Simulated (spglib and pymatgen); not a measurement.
```cif
data_Cl36Zr18
_chemical_formula_sum 'Zr18 Cl36'
_space_group_name_H-M_alt 'R-3 :H'
_space_group_IT_number 148
_space_group_name_Hall '-R 3'
_cell_length_a 13.21389
_cell_length_b 13.21389
_cell_length_c 9.00180
_cell_angle_alpha 90.000
_cell_angle_beta 90.000
_cell_angle_gamma 120.000
loop_
_atom_site_label
_atom_site_type_symbol
_atom_site_symmetry_multiplicity
_atom_site_Wyckoff_symbol
_atom_site_fract_x
_atom_site_fract_y
_atom_site_fract_z
_atom_site_occupancy
Zr1 Zr 18 f 0.15462 0.04209 0.14447 1
Cl1 Cl 18 f 0.12692 0.17497 0.32287 1
Cl2 Cl 18 f 0.30867 0.22627 0.00394 1
```

Problem. Compute the powder pattern for Co Kα radiation (λ = 1.79026 Å).

Solution. Simulated powder pattern, Co Kα, λ = 1.79026 Å (kinematic, ideal powder, no thermal factors, no anomalous dispersion; the 30 strongest lines at most, above 1 %, up to 2θ = 90°):

```tsv
2θ (°)	d (Å)	I/Imax (%)	hkl
14.54	7.075	88	(1 0 -1 1)
15.57	6.607	39	(1 1 -2 0)
24.68	4.189	13	(0 1 -1 2)
26.55	3.899	9.8	(3 -1 -2 1)+(2 1 -3 1)
27.14	3.815	13	(3 0 -3 0)
31.44	3.303	13	(2 2 -4 0)
33.36	3.119	13	(1 2 -3 2)+(3 -2 -1 2)
34.80	2.993	6.7	(4 -3 -1 1)+(1 3 -4 1)
38.25	2.732	14	(1 1 -2 3)+(2 -1 -1 3)
40.38	2.594	100	(4 -1 -3 2)+(3 1 -4 2)
41.61	2.520	9.8	(3 2 -5 1)+(5 -2 -3 1)
42.01	2.497	11	(1 4 -5 0)+(4 1 -5 0)
43.52	2.414	9.1	(0 4 -4 2)
44.61	2.358	4.4	(3 0 -3 3)+(0 3 -3 3)
46.50	2.268	14	(2 3 -5 2)+(5 -3 -2 2)
47.53	2.221	7.6	(4 -2 -2 3)+(2 2 -4 3)
47.60	2.218	7.4	(0 5 -5 1)
47.83	2.208	11	(1 0 -1 4)
50.39	2.103	10	(2 4 -6 1)+(6 -4 -2 1)
52.05	2.040	4.6	(5 0 -5 2)
54.67	1.949	7.1	(6 -2 -4 2)+(4 2 -6 2)
55.60	1.919	8.2	(5 -1 -4 3)+(4 1 -5 3)
58.37	1.836	28	(1 3 -4 4)+(4 -3 -1 4)
58.48	1.832	29	(5 2 -7 0)+(2 5 -7 0)
73.47	1.497	12	(2 6 -8 2)+(8 -6 -2 2)
74.15	1.485	5.6	(2 3 -5 5)+(5 -3 -2 5)
76.76	1.442	4.9	(6 3 -9 0)+(3 6 -9 0)
82.85	1.353	4.6	(7 1 -8 3)+(8 -7 -1 3)
87.07	1.300	7.3	(6 3 -9 3)+(9 -6 -3 3)
87.29	1.297	10	(8 -2 -6 4)+(6 2 -8 4)
```

Coordinates from mp-571537 of the Materials Project (computed, not measured). Worked out with spglib and pymatgen to 0.01 Å.
